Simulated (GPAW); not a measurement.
Band structure of Te2Mo (P6_3/mmc, 6 atoms in the cell).

```yaml
crystal:
  lattice:
    - [3.50111, 0.00000, 0.00000]
    - [-1.75056, 3.03205, 0.00000]
    - [0.00000, 0.00000, 14.38265]
  atoms:
    - { symbol: Te, position: [0.33333, 0.66667, 0.62782] }
    - { symbol: Te, position: [0.66667, 0.33333, 0.37218] }
    - { symbol: Te, position: [0.66667, 0.33333, 0.12782] }
    - { symbol: Te, position: [0.33333, 0.66667, 0.87218] }
    - { symbol: Mo, position: [0.33333, 0.66667, 0.25000] }
    - { symbol: Mo, position: [0.66667, 0.33333, 0.75000] }
```

Computed with PBE, GPAW PAW datasets PBE (gpaw-data 1.0.1) (plane waves; GPAW).

Settings: mode = pw; ecut = 550 eV; xc = PBE; kpts = 6 6 2; mesh shift (steps) = 0 0 0; occupations.name = fermi-dirac; occupations.width = 0 eV; nbands = -4; convergence.density = 1e-05 e/electron; convergence.bands = -2; symmetry.symmorphic = false; symmetry.tolerance = 0.0005; maxiter = 100; bandpath_npoints = 40.

The starting cell comes from a database of computed structures (which also holds hypothetical and non-ambient phases and stackings), without a prior relaxation at this level. Its lattice was rescaled by a random factor within 2.5 % of one. Spin-orbit coupling is off.

Task: Predict the gap along the standard path and the places of the band edges.

Result: The gap along the path is 0.91 eV, from Γ to a point between K and Γ; the smallest direct gap on it is 1.04 eV. Another conduction valley lies within 0.1 eV, so the order of the valleys is not sure.

Levels in eV from the top of the valence band on the SCF mesh, bands 23 to 30:
| point | 23 | 24 | 25 | 26 | 27 | 28 | 29 | 30 |
|---|---|---|---|---|---|---|---|---|
| Γ | -1.06 | -0.93 | -0.56 | 0.00 | 3.11 | 3.11 | 3.19 | 3.19 |
| M | -0.94 | -0.91 | -0.52 | -0.37 | 1.32 | 1.36 | 1.58 | 1.82 |
| K | -1.76 | -1.76 | -0.24 | -0.08 | 0.96 | 0.96 | 1.50 | 2.26 |
| A | -1.07 | -1.07 | -0.13 | -0.13 | 3.14 | 3.14 | 3.14 | 3.14 |
| L | -0.92 | -0.92 | -0.45 | -0.45 | 1.34 | 1.34 | 1.71 | 1.71 |
| H | -1.83 | -1.83 | -0.17 | -0.17 | 0.97 | 0.97 | 1.84 | 1.84 |
